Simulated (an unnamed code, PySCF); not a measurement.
Constitutional and geometric isomers with formula C2H2. All species are isolated molecules in the gas phase. Strings in code marks are SMILES.

Quantity: electronic energy of isomers of C2H2 relative to `C#C`, in kJ/mol. The restricted reference of `[C]=C` is unstable towards unrestricted orbitals.

Level 1: composite: frozen-core CCSD(T) with HF/cc-pV5Z and the correlation energy extrapolated as X^-3 from cc-pVQZ and cc-pV5Z, plus CCSDT(Q) minus CCSD(T) in cc-pVDZ // B3LYP-D3(BJ)/def2-TZVP (unnamed code)
Level 2: frozen-core CCSDT(Q)/cc-pVTZ // B3LYP-D3(BJ)/def2-TZVP (unnamed code)
Level 3: M06-2X/6-31G* // B3LYP-D3(BJ)/def2-TZVP (PySCF)
Level 4: SVWN5/6-31G* // B3LYP-D3(BJ)/def2-TZVP (PySCF)

```
species  level 2  level 3  level 4
-------  -------  -------  -------
`[C]=C`    184.4    184.8    197.2
```

Question: What does level 1 give for each?

Answer: 
- `[C]=C`: 188.4
